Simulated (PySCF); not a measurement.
Gas-phase reaction: 3 SiF3 + FO = SiOF2 + 2 SiF4

Energies from PySCF (xtb for GFN2), thermal terms from the rigid-rotor harmonic-oscillator model, ideal gas at 1 bar. † marks an energy on the PBE0/def2-TZVP geometry and frequencies; other levels use their own. MP2 and CCSD(T) freeze the core. 6-31G* has spherical d functions here. Open shells (unrestricted): SiF3 (multiplicity 2), FO (multiplicity 2); the rest are closed-shell singlets. GFN2 has no spin-polarisation term. Spin-orbit splitting is ignored; it lowers the true energy and changes the entropy of FO. B3LYP is the form with VWN-RPA correlation. SiOF2: computed as isolated molecules; such fragments, hydroxides, amides, oligomers or adducts are transient or little studied in the gas. MP2 isn't extrapolated to the basis-set limit. CCSD(T) isn't extrapolated to the basis-set limit.

| level | ΔH°(298 K), kJ |
|---|---|
| B3LYP/6-31G* | -1138 |
| BLYP/def2-TZVP† | (withheld) |
| CCSD(T)/def2-SVP† | -1161 |
| GFN2-xTB | -1450 |
| MP2/def2-TZVPP† | (withheld) |
| PBE0/def2-SVP† | (withheld) |

### Question
Complete the blanks.

### Answer

- BLYP/def2-TZVP†, ΔH°(298 K), kJ: -1121
- MP2/def2-TZVPP†, ΔH°(298 K), kJ: -1286
- PBE0/def2-SVP†, ΔH°(298 K), kJ: -1108
